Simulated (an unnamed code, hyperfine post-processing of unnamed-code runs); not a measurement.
# Fermi-contact shifts in Li2MnPCO7, part 2 of 2

Wanted: contact shifts and dipolar anisotropies of 7Li, 31P and 13C in paramagnetic Li2MnPCO7 at 330 K.

DFT, PBEsol+U, plane-wave PAW, default files, collinear spin, scalar-relativistic.

So far. Step 2 (All moments parallel): Spin density in the ac plane at fractional y = 0.185, with atoms of Mn and P and O and C within 0.2 Å of it. Step 4 (Other levels of theory): Contact fields (T) with all moments parallel; times on 4 threads of AMD EPYC 9R45, shared host.

## 5. Scaling to the paramagnet

The shift is δ = B · g μB (S + 1) / (3 k_B (T − Θ)) with g = 2; at 330 K and Θ = 0 K one tesla gives 4071 ppm. The anisotropy is a sum over point dipoles on the Mn ions, scaled alike; on atoms bound to Mn, spin in their own p shell adds an anisotropy that this leaves out.

```
 site  nucleus  δ_iso (ppm)  reduced anisotropy (ppm)  asymmetry
Li(1)      7Li          128                       533       0.43
Li(2)      7Li           63                       740       0.91
    P      31P        11500                      -938       0.39
    C      13C         2070                      2030       0.02
 O(1)      17O        15800                      3090       0.21
 O(2)      17O         -641                      3590       0.16
 O(3)      17O         2820                      3860       0.07
 O(4)      17O         2530                      4110       0.09
 O(5)      17O         9050                      2490       0.17
 O(6)      17O         3540                      4060       0.04
 O(7)      17O         -174                       645       0.21
```

The reduced anisotropy is δ_zz − δ_iso, with zz the principal value farthest from δ_iso. The Weiss constant adds its own doubt: exchange couplings from semilocal functionals with a U can miss even their sign, and a Θ lower by 100 K would lower every shift by 23 %.

7Li MAS at 11.7 T (193.6 MHz), 60 kHz, 330 K; contact and dipolar shift alone, no orbital or quadrupolar part; lines under 1.5 % of the strongest are left out. NMR lines, with heights relative to the strongest:

```
position (ppm)         label  intensity
        -866.9      Li(2) -3        2.6
        -557.0      Li(2) -2         11
        -491.9      Li(1) -2        2.9
        -247.1      Li(2) -1         39
        -182.0      Li(1) -1         29
          62.8  Li(2) centre         56
         127.9  Li(1) centre        100
         372.7      Li(2) +1         35
         437.8      Li(1) +1         19
         682.6      Li(2) +2         12
         747.6      Li(1) +2        7.0
         992.5      Li(2) +3        2.9
```

31P MAS at 11.7 T (201.8 MHz), 60 kHz, 330 K; contact and dipolar shift alone, no orbital or quadrupolar part; lines under 1.5 % of the strongest are left out. NMR lines, with heights relative to the strongest:

```
position (ppm)     label  intensity
       10272.3      P -4        3.1
       10569.5      P -3         11
       10866.8      P -2         38
       11164.0      P -1         41
       11461.3  P centre         73
       11758.6      P +1        100
       12055.8      P +2         25
       12353.1      P +3        4.8
```

## 6. A run that failed

One trial run was spoilt on purpose (a keyword of another program).

Contents of input.yaml:

```yaml
crystal:
  lattice:
    - [5.2846839391, 0.0, 0.0]
    - [-0.1688895515, 6.3383885223, 0.0]
    - [-0.3422693955, -0.1988059259, 8.4484686543]
  atoms:
    - { symbol: Mn, position: [0.3541480701, 0.6862256534, 0.3488111233], spin: 4.0 }
    - { symbol: Mn, position: [0.90037181, 0.2099611281, 0.6566119444], spin: 4.0 }
    - { symbol: P, position: [0.8340411298, 0.6962952196, 0.5652385275] }
    - { symbol: P, position: [0.4204595167, 0.1999084435, 0.4401920316] }
    - { symbol: O, position: [0.3166532526, 0.2157188719, 0.6074625895] }
    - { symbol: O, position: [0.9378749771, 0.6804828201, 0.3979801028] }
    - { symbol: O, position: [0.536263349, 0.6694959373, 0.5518535381] }
    - { symbol: O, position: [0.7182445741, 0.2267393056, 0.453569173] }
    - { symbol: O, position: [0.9430607605, 0.5190345242, 0.6706390036] }
    - { symbol: O, position: [0.311426799, 0.3771489935, 0.3347818865] }
    - { symbol: O, position: [0.9112692813, 0.9037913879, 0.6527528751] }
    - { symbol: O, position: [0.3432677195, 0.9923994228, 0.3526991174] }
    - { symbol: O, position: [0.6516754673, 0.1954548682, 0.8695292559] }
    - { symbol: O, position: [0.6028521322, 0.7005812503, 0.135921277] }
    - { symbol: O, position: [0.0639036927, 0.2016334379, 0.8688198568] }
    - { symbol: O, position: [0.1906296824, 0.6946195582, 0.1366225244] }
    - { symbol: O, position: [0.3774292308, 0.7363687418, 0.905067137] }
    - { symbol: O, position: [0.877143189, 0.1597172799, 0.1003641709] }
    - { symbol: C, position: [0.8579606716, 0.184803508, 0.9529757905] }
    - { symbol: C, position: [0.3965758828, 0.7113217263, 0.0524581228] }
    - { symbol: Li, position: [0.3246540049, 0.5231835554, 0.732607767] }
    - { symbol: Li, position: [0.9297697363, 0.3730649351, 0.2727864423] }
    - { symbol: Li, position: [0.3546916908, 0.0260801077, 0.816551889] }
    - { symbol: Li, position: [0.8997853797, 0.8701113231, 0.1888568538] }
magnetization:
  spin_polarized: true
kpoints:
  mp_grid: { grid: [5, 4, 3] }
scf:
  lower_state_search: "off"
  occupations: { method: fermi_dirac, width: 0.02 }
  NELM: 60
  max_iter: 60
hamiltonian:
  xc: pbesol
  hubbard: [{ species: Mn, l: d, u_eff: 3.9 }]
output:
  efg:
    contact_densities: true
    quadrupole_moments_barn: { Mn: 0.33, O: -0.02558, Li: -0.0401 }
  forces: true
```

Command:

```
$ dft run input.yaml --threads 4 --pin off --max-ram 16384MiB --backend cpu --events-out ev --progress --plain --runs-dir out
```

Log:

```text
Error: YAML parse error: error: line 38 column 3: unknown field `NELM`, expected one of max_iter, algorithm, n_extra_bands, self_checks, convergence, lower_state_search, omitted_lower_state_checks, lower_solution_reach, mixing, occupations, eigensolver, initial_density, exx
  --> <input>:38:3
   |
36 |   lower_state_search: "off"
37 |   occupations: { method: fermi_dirac, width: 0.02 }
38 |   NELM: 60
   |   ^ unknown field `NELM`, expected one of max_iter, algorithm, n_extra_bands, self_checks, convergence, lower_state_search, omitted_lower_state_checks, lower_solution_reach, mixing, occupations, eigensolver, initial_density, exx
39 |   max_iter: 60
40 | hamiltonian:
   |
```

Elapsed: 0.02 s, on 4 threads of AMD EPYC 9R45, shared host; peak memory 0.029 GiB.

The program refused it. It gives no fields.

## 7. Summary of results

| Item | Value |
| --- | --- |
| spin of Mn | 2.00 |
| Weiss constant, mean field (rough, not used) | 8 K |
| 7Li contact shift at 330 K, Θ = 0 K | 128, 63 ppm |
| 31P contact shift at 330 K, Θ = 0 K | 11500 ppm |
| 13C contact shift at 330 K, Θ = 0 K | 2070 ppm |
| 17O contact shift at 330 K, Θ = 0 K | 15800, -641, 2820, 2530, 9050, 3540, -174 ppm |

**Reading.** At 330 K the Mn moments shift 7Li on Li(1) by 128 ppm, 7Li on Li(2) by 63 ppm, 31P on P by 11500 ppm, 13C on C by 2070 ppm, 17O on O(1) by 15800 ppm and 17O on O(2) by -641 ppm, scaled with a pure Curie law. No measured Weiss constant is at hand, and the one from single flips is too rough to scale with, so the shifts are given for a pure Curie law; each 30 K of Θ would move them by about 9 %. The calculated Θ of 8 K would multiply them by 1.03. Over the levels shown that keep the moment, the field at Li(1) runs from 0.0295 T (PBEsol +U Mn 5 eV) to 0.0333 T (PBEsol +U Mn 3 eV). All this holds only well above the ordering temperature and the strongest exchange, neither of which is computed. The orbital (chemical) shift and the pseudocontact shift from g anisotropy are not included. For anions bound to the magnetic ion the point-dipole anisotropy lacks the spin in their own p orbitals, and their lines are broad and relax fast. On O(2), O(3), O(6) and O(7) total and valence fields differ by over a quarter of the total (by up to 5.6 times the total); that core part hangs on the functional and on the program's treatment of the cores, and where it exceeds the total neither size nor sign of the shift is settled. The dipole sum is for a spherical crystallite; bulk susceptibility, which broadens real lines, and quadrupolar couplings are left out.

[Logs are printed without paths, hosts, clocks, repeated set-up lines and the standing remarks that a program may print on its own settings, such as how far it seeks lower states.]

[Hosts, paths, dates, database ids (printed as entryN), source tags and the programs' standing remarks are cut or masked in the printed files.]
